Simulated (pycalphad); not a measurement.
# Freezing of Cu-Mg alloys with rising Mg

All values are pycalphad results on the COST 507 light-alloy database (1999) (1 atm), not direct measurements. The database dates from 1999; later assessments differ in places, in temperatures and in the compounds included. Amounts are mole fractions of atoms.

Scheil-Gulliver runs (no diffusion in the solid, steps of 4 K) beside full equilibrium.

```
alloy              liquidus (°C)  Scheil, half solid (°C)  Scheil, 80 % solid (°C)  Scheil, invariant end (°C)  liquid left at that end  equilibrium solidus (°C)
-----------------  -------------  -----------------------  -----------------------  --------------------------  -----------------------  ------------------------
Cu-5.011Mg (wt.%)              …                        …     at the invariant end                         725                        …                       725
Cu-10.91Mg (wt.%)            761     at the invariant end     at the invariant end                         725                     0.69                       725
Cu-26.48Mg (wt.%)            705     at the invariant end     at the invariant end                         552                     0.55                       552
```

Problem. Fill in the missing entries.

Solution. 
- Cu-5.011Mg (wt.%), liquidus (°C): 899
- Cu-5.011Mg (wt.%), Scheil, half solid (°C): 735
- Cu-5.011Mg (wt.%), liquid left at that end: 0.48
